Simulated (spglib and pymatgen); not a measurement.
## Sr2Mg: one structure

An unreduced description of a crystal follows.

```
Sr2Mg
1.0
   -2.39470    -1.78570     7.39589
    3.07321     1.45446     2.57657
    4.18658     7.01407    -5.42136
Mg Sr
1 2
Cartesian
  2.21644   2.53952   4.38837
  0.00935  -0.25418   5.06632
  4.42353   5.33323   3.71042
```

**Question.** Find the space group, the conventional cell and the occupied Wyckoff positions.

**Answer.** Orthorhombic, point group mmm, Pearson symbol oI6; the primitive cell holds 3 atoms. Sites, in one of the equivalent choices of origin:

Space group Immm (No. 71); a = 4.031 Å, b = 4.266 Å, c = 14.834 Å, α = β = γ = 90.00°

```
atom  site  symmetry       x       y       z
----  ----  --------  ------  ------  ------
Sr      4i       mm2  0.0000  0.0000  0.1434
Mg      2c       mmm  0.0000  0.0000  0.5000
```

Coordinates from mp-1094288 of the Materials Project (computed, not measured). Analysis: spglib and pymatgen, 0.01 Å.
